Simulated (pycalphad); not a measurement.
## Phase fractions of Mg-0.92Cu-4.06Al (at.%)

Computed with pycalphad from the COST 507 light-alloy database (1999), at 1 atm. The data set is of 1999 and partly superseded. Amounts are mole fractions of atoms. Kinetics are ignored, which matters at the lower temperatures.

```
T (K)  LIQUID  HCP_A3  LAVES_C15  LAVES_C36  QPHASE    TAU
-----  ------  ------  ---------  ---------  ------  -----
910     1.000       -          -          -       -      -
870     0.444   0.556          -          -       -      -
830     0.190   0.810          -          -       -      -
790     0.115   0.885          -          -       -      -
750         -   0.972          -      0.028       -      -
710         -   0.971          -      0.029       -      -
670         -   0.970          -      0.030       -      -
630         -   0.969          -      0.031       -      -
590         -   0.953          -      0.003   0.045      -
550         -   0.951          -          -   0.049      -
510         -   0.951          -          -   0.049      -
470         -   0.950          -          -   0.048  0.002
430         -   0.937          -          -   0.022  0.041
390         -   0.928          -          -       -  0.072
350         -   0.925          -          -       -  0.075
```

Database names, with the compositions (at.%) that they take in these runs: LAVES_C15: Cu 36 Mg 34 Al 31; LAVES_C36: Al 34-37 Mg 33 Cu 30-32; QPHASE: Al 44 Mg 37 Cu 19; TAU: Al 48 Mg 40 Cu 12. HCP_A3 is hcp.
